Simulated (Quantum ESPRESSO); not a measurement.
Quantum ESPRESSO run on GaP (F-43m, 2 atoms in the cell): self-consistent single point.

Method: PBEsol, PseudoDojo standard norm-conserving (PBESOL) pseudopotentials (plane waves; Quantum ESPRESSO).

```
CELL_PARAMETERS angstrom
      0.00000     2.70700     2.70700
      2.70700     0.00000     2.70700
      2.70700     2.70700     0.00000
ATOMIC_POSITIONS crystal
  Ga 0.00000 0.00000 0.00000
  P  0.25000 0.25000 0.25000
```

Reference input (self-consistent single point, DFT, PBEsol, plane waves, PseudoDojo standard norm-conserving (PBESOL) pseudopotentials): ecutwfc = 80 Ry; occupations = smearing; smearing = gaussian; degauss = 0.00147 Ry; potentials = {Ga: Ga.upf, P: P.upf}; K_POINTS = automatic 9 9 9 0 0 0; conv_thr = 1e-09 Ry; mixing_beta = 0.3. This run's input differs from it in these lines:

```diff
@@ -17,3 +17,3 @@
 &electrons
- conv_thr = 1.0d-9
+ conv_thr = 7.3e-06
  mixing_beta = 0.3
```

The program printed (abridged):

```
     Self-consistent Calculation

     iteration #  1     ecut=    80.00 Ry     beta= 0.30

     Threshold (ethr) on eigenvalues was too large:
     Diagonalizing with lowered threshold

     total energy              =    -166.60425009 Ry
     estimated scf accuracy    <       0.06821013 Ry

     iteration #  2     ecut=    80.00 Ry     beta= 0.30

     total energy              =    -166.60290495 Ry
     estimated scf accuracy    <       0.01705935 Ry

     iteration #  3     ecut=    80.00 Ry     beta= 0.30

     total energy              =    -166.60421374 Ry
     estimated scf accuracy    <       0.00241207 Ry

     iteration #  4     ecut=    80.00 Ry     beta= 0.30

     total energy              =    -166.60434500 Ry
     estimated scf accuracy    <       0.00005110 Ry

     iteration #  5     ecut=    80.00 Ry     beta= 0.30

     total energy              =    -166.60435229 Ry
     estimated scf accuracy    <       0.00001021 Ry

     iteration #  6     ecut=    80.00 Ry     beta= 0.30
     End of self-consistent calculation

     the Fermi energy is     8.6625 ev

!    total energy              =    -166.60435313 Ry
     estimated scf accuracy    <       0.00000125 Ry
     smearing contrib. (-TS)   =      -0.00000000 Ry
     internal energy E=F+TS    =    -166.60435313 Ry

     convergence has been achieved in   6 iterations

     Forces acting on atoms (cartesian axes, Ry/au):

     atom    1 type  1   force =     0.00000000    0.00000000    0.00000000
     atom    2 type  2   force =     0.00000000    0.00000000    0.00000000

     Total force =     0.000000     Total SCF correction =     0.000000

          total   stress  (Ry/bohr**3)                   (kbar)     P=       13.76
   0.00009354   0.00000000   0.00000000           13.76        0.00        0.00
   0.00000000   0.00009354   0.00000000            0.00       13.76        0.00
   0.00000000   0.00000000   0.00009354            0.00        0.00       13.76

   JOB DONE.
```

The run converged in 6 iterations. Against the reference run the free energy hardly moves (within 1 meV/atom), the pressure goes from 1.22 to 1.38 GPa and the gap on the mesh hardly changes (1.436 to 1.435 eV).

The starting cell comes from a database of computed structures (which also holds hypothetical and non-ambient phases and stackings), without a prior relaxation at this level. Its lattice was rescaled by a random factor within 2.5 % of one.
